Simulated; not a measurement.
A self-consistent single point of NiO (R3m, 4 atoms in the cell) with the unnamed code.

Method: PBEsol, default PAW files made with PBE (plane waves; the unnamed code).

```
CELL_PARAMETERS angstrom
      4.15910     2.07955     2.07955
      2.07955     4.15910     2.07955
      2.07955     2.07955     4.15910
ATOMIC_POSITIONS crystal
  Ni 0.00347 0.00347 0.00347
  Ni 0.50000 0.50000 0.50000
  O  0.25000 0.25000 0.25000
  O  0.75000 0.75000 0.75000
```
Moments meant for the start (each program seeds them in its own way; μB, in the order of the atoms Ni Ni O O): 2.0 -2.0 0.0 0.0.

Reference input (self-consistent single point, DFT, PBEsol, plane waves, default PAW files made with PBE): basis.ecutwfc = 420 eV; kpoints.mp_grid.grid = 10 10 10; hamiltonian.xc = pbesol; hamiltonian.pseudopotentials = {kind: paw} (the program's default PAW files); magnetization.spin_polarized = true; scf.occupations.method = fermi_dirac; scf.occupations.width = 0.01 eV. This run's input differs from it in these lines:

Input for the unnamed code:
```diff
@@ -13,3 +13,3 @@
 kpoints:
-  mp_grid: { grid: [10, 10, 10] }
+  mp_grid: { grid: [14, 14, 14] }
 hamiltonian:
```

Output, abridged:

```
SCF iter   1: F=—  HF=-12727.111649 eV  |F-HF|=—  |Δ(HF+E_count)|=         —  Δρ=1.58e-1 (↑1.58e-1 ↓1.57e-1)  dr2=1.49e1  dr2_m=3.28e0  M=0.002 μB ∫|m|=2.087 μB  β_m=0.30  ethr=3.10e-3  ⟨swp⟩=5.0  Hψ=67657  notcnv=0
Mixer restart at iter 1: flushing history
all-band conjugate gradients solve this SCF's bands
preconditioner: auto → Kerker (q_TF=auto, 2.863 Å⁻¹)
spin=Collinear: Kerker preconditioning applied to the charge; magnetization (m = ρ↑ − ρ↓) channel mixes plain (no charge-response kernel on spin).
   [... lines left out ...]
SCF iter  13: F=—  HF=-12729.047518 eV  |F-HF|=—  |Δ(HF+E_count)|=   2.13e-7  Δρ=1.53e-5 (↑9.78e-6 ↓1.53e-5)  dr2=1.42e-7  dr2_m=1.38e-8  M=0.000 μB ∫|m|=2.898 μB  β_m=0.50  ethr=2.04e-9  ⟨swp⟩=2.2  Hψ=24289  notcnv=0  defer=2022
SCF iter  14: F=-12729.047518 eV  HF=-12729.047518 eV  |F-HF|=2.77e-8  |Δ(HF+E_count)|=   1.48e-8  Δρ=6.36e-6 (↑6.36e-6 ↓3.87e-6)  dr2=3.10e-8  dr2_m=3.10e-9  M=0.000 μB ∫|m|=2.898 μB  ethr=2.08e-10  ⟨swp⟩=9.7  Hψ=81090  notcnv=0
SCF 1 converged in 14 iterations: F = -12729.047518 eV  dr2 = 3.10e-8
Magnetization: 0.0000 μB (24.0000 up, 24.0000 down)
Absolute magnetization: 2.8975 μB (∫|ρ↑−ρ↓|, with the PAW one-centre terms)
Spin contamination: 1.4209 ħ² per cell (⟨S²⟩ above its minimum at these occupations)
Per-site moments (μB) at R_I (Å): [(1.3030511972876069, 0.8460754827102256), (-1.3057275959532568, 0.8578143749999997), (-0.013936662936922514, 0.8578143749999999), (0.013441382510386558, 0.8460754827102256)]
Free energy (F): -12729.047518 eV
Internal energy: -12729.047518 eV  (E = F + TS)
E sigma→0 (E₀):  -12729.047518 eV
Fermi energy:    14.447765 eV
--- Forces (eV/Å), atoms counted from 1 ---
  atom   1  Ni    -0.28242405    -0.28242405    -0.28242405
  atom   2  Ni     0.16972323     0.16972323     0.16972323
  atom   3  O      0.04638013     0.04638013     0.04638013
  atom   4  O      0.06632250     0.06632250     0.06632250
--- Stress (GPa, compression-positive) ---
       -5.803349      -0.364493      -0.364493
       -0.364493      -5.803349      -0.364493
       -0.364493      -0.364493      -5.803349
  P = ⅓ Tr σ = -5.8033 GPa (-58.033 kbar)
  The stress holds the Pulay correction. Without it, at fixed plane waves, as pw.x and ABINIT print it: P = -6.5656 GPa
```

The run converged in 14 iterations. Against the reference run the free energy hardly moves (within 1 meV/atom), the pressure stays at -5.80 GPa, the largest force stays at 0.489 eV/Å and the gap on the mesh goes from 0.738 to 0.723 eV.

The starting cell has typed, rounded lattice constants, without a prior relaxation at this level. Its lattice was rescaled by up to half a per cent. One atom was moved a little off its site on purpose. The magnetic order is the one reached from the typed start; others were not searched systematically. With a pressure of about -6 GPa the cell is away from its equilibrium volume at this level. The unnamed code's pressure includes its estimate of the finite-basis (Pulay) stress. Without the estimate this run gives -6.57 GPa.

Cost on one core of a shared machine: roughly 50 s.
